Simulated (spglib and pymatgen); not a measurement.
```cif
data_AlF2KMg3O10Si3
_chemical_formula_sum 'K1 Mg3 Al1 Si3 O10 F2'
_space_group_name_H-M_alt 'P1'
_space_group_IT_number 1
_space_group_name_Hall 'P 1'
_cell_length_a 5.29451
_cell_length_b 5.29522
_cell_length_c 10.15702
_cell_angle_alpha 79.971
_cell_angle_beta 85.206
_cell_angle_gamma 60.042
loop_
_space_group_symop_operation_xyz
  'x, y, z'
loop_
_atom_site_label
_atom_site_type_symbol
_atom_site_symmetry_multiplicity
_atom_site_Wyckoff_symbol
_atom_site_fract_x
_atom_site_fract_y
_atom_site_fract_z
_atom_site_occupancy
K1 K 1 a 0.00130 0.50600 0.98000 1
Mg1 Mg 1 a 0.66030 0.66700 0.50600 1
Mg2 Mg 1 a 0.33640 0.32710 0.50530 1
Mg3 Mg 1 a 0.00090 0.00230 0.50500 1
Al1 Al 1 a 0.33360 0.90830 0.77510 1
Si1 Si 1 a 0.66730 0.24000 0.77910 1
Si2 Si 1 a 0.66820 0.09010 0.22780 1
Si3 Si 1 a 0.33420 0.75500 0.22790 1
O1 O 1 a 0.98820 0.99130 0.83440 1
O2 O 1 a 0.00080 0.94920 0.16890 1
O3 O 1 a 0.33280 0.96720 0.60040 1
O4 O 1 a 0.66630 0.29550 0.61270 1
O5 O 1 a 0.66980 0.03910 0.38850 1
O6 O 1 a 0.33370 0.69880 0.38860 1
O7 O 1 a 0.43730 0.13120 0.83450 1
O8 O 1 a 0.57750 0.54230 0.83390 1
O9 O 1 a 0.50670 0.93580 0.17060 1
O10 O 1 a 0.49400 0.44290 0.16830 1
F1 F 1 a 0.00040 0.63600 0.59420 1
F2 F 1 a 0.99040 0.37490 0.39880 1
```

Q: List the strongest reflections for neutron radiation (λ = 1.5401 Å).

A: Simulated powder pattern, neutron, λ = 1.5401 Å (kinematic, ideal powder, no thermal factors, coherent scattering alone; the 30 strongest lines at most, above 1 %, up to 2θ = 90°):

```csv
2θ (°),I/Imax (%),hkl
8.83,100,(001)
19.56,20,(110)+(010)
26.71,48,(003)
35.90,16,(2 1 -1)
35.93,16,(122)
35.95,16,(1 -1 1)
37.00,14,(-1 1 2)
37.08,14,(1 2 -1)
37.12,14,(212)
39.72,13,(020)+(220)
41.62,38,(-1 1 3)
41.72,39,(1 2 -2)
41.78,39,(213)
45.28,27,(005)
60.32,15,(2 1 -5)
60.41,15,(126)
60.47,30,(031)
60.48,30,(300)
60.52,30,(331)
60.52,16,(1 -1 5)
69.08,33,(2 1 -6)
69.18,32,(127)
69.30,33,(1 -1 6)
80.46,16,(4 2 -3)
80.55,16,(245)
80.66,15,(2 -2 3)
86.12,13,(4 2 -4)
86.25,13,(246)
86.40,13,(2 -2 4)
87.72,17,(009)
```

Structure: Materials Project mp-1223512, relaxed with DFT. (spglib and pymatgen; tolerance 0.01 Å.)
